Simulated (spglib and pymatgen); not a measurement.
Space group P-1 (No. 2); a = 7.052 Å, b = 7.517 Å, c = 11.346 Å, α = 106.20°, β = 106.72°, γ = 92.45°

| atom | site | symmetry | x | y | z |
|---|---|---|---|---|---|
| Nd | 2i | 1 | 0.3557 | 0.8735 | 0.2697 |
| Nd | 2i | 1 | 0.6048 | 0.3541 | 0.2311 |
| Mo | 2i | 1 | 0.2655 | 0.1826 | 0.8659 |
| Mo | 2i | 1 | 0.2244 | 0.4073 | 0.3694 |
| Br | 2i | 1 | 0.7429 | 0.0312 | 0.4818 |
| Br | 2i | 1 | 0.8054 | 0.2877 | 0.0194 |
| O | 2i | 1 | 0.3246 | 0.2678 | 0.0366 |
| O | 2i | 1 | 0.0021 | 0.1332 | 0.7934 |
| O | 2i | 1 | 0.6238 | 0.6586 | 0.1996 |
| O | 2i | 1 | 0.6081 | 0.0200 | 0.1795 |
| O | 2i | 1 | 0.0398 | 0.6391 | 0.6772 |
| O | 2i | 1 | 0.3025 | 0.5707 | 0.2970 |
| O | 2i | 1 | 0.3187 | 0.4896 | 0.5413 |
| O | 2i | 1 | 0.3385 | 0.2043 | 0.3028 |

Q: List all atoms of the conventional cell.

A: 28 atoms, in fractional coordinates:

| atom | x | y | z |
|---|---|---|---|
| Nd | 0.3557 | 0.8735 | 0.2697 |
| Nd | 0.6443 | 0.1265 | 0.7303 |
| Nd | 0.3952 | 0.6459 | 0.7689 |
| Nd | 0.6048 | 0.3541 | 0.2311 |
| Mo | 0.2655 | 0.1826 | 0.8659 |
| Mo | 0.7345 | 0.8174 | 0.1341 |
| Mo | 0.2244 | 0.4073 | 0.3694 |
| Mo | 0.7756 | 0.5927 | 0.6306 |
| Br | 0.2571 | 0.9688 | 0.5182 |
| Br | 0.7429 | 0.0312 | 0.4818 |
| Br | 0.1946 | 0.7123 | 0.9806 |
| Br | 0.8054 | 0.2877 | 0.0194 |
| O | 0.3246 | 0.2678 | 0.0366 |
| O | 0.6754 | 0.7322 | 0.9634 |
| O | 0.0021 | 0.1332 | 0.7934 |
| O | 0.9979 | 0.8668 | 0.2066 |
| O | 0.3762 | 0.3414 | 0.8004 |
| O | 0.6238 | 0.6586 | 0.1996 |
| O | 0.3919 | 0.9800 | 0.8205 |
| O | 0.6081 | 0.0200 | 0.1795 |
| O | 0.0398 | 0.6391 | 0.6772 |
| O | 0.9602 | 0.3609 | 0.3228 |
| O | 0.3025 | 0.5707 | 0.2970 |
| O | 0.6975 | 0.4293 | 0.7030 |
| O | 0.3187 | 0.4896 | 0.5413 |
| O | 0.6813 | 0.5104 | 0.4587 |
| O | 0.3385 | 0.2043 | 0.3028 |
| O | 0.6615 | 0.7957 | 0.6972 |

Structure: Materials Project mp-1193284, relaxed with DFT. Analysis: spglib and pymatgen, 0.01 Å.
